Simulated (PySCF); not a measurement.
Gas-phase reaction: ZnBr₂ + 2 H = Zn + 2 HBr

Method: PySCF energies plus ideal-gas RRHO corrections (1 bar). † marks an energy on the PBE0/def2-TZVP geometry and frequencies. CCSD(T) freezes the core. Open shells (unrestricted): H (multiplicity 2); the rest are closed-shell singlets. Br, Zn: all electrons, no relativistic terms. CCSD(T) isn't extrapolated to the basis-set limit.

CCSD(T)/def2-SVP† gives ΔH°(298 K) = -172 kJ.

Problem. What do PBE0/def2-QZVP†, ωB97X-V/def2-TZVP†, HF/def2-TZVP† give?

Solution. PBE0/def2-QZVP†: -163 kJ; ωB97X-V/def2-TZVP†: -165 kJ; HF/def2-TZVP†: -71 kJ. For scale, ΔH°(298 K) is -172 kJ at this level, -183 kJ at ωB97M-V/def2-TZVP†, and runs from -238 to -14 kJ over the 19 levels computed.
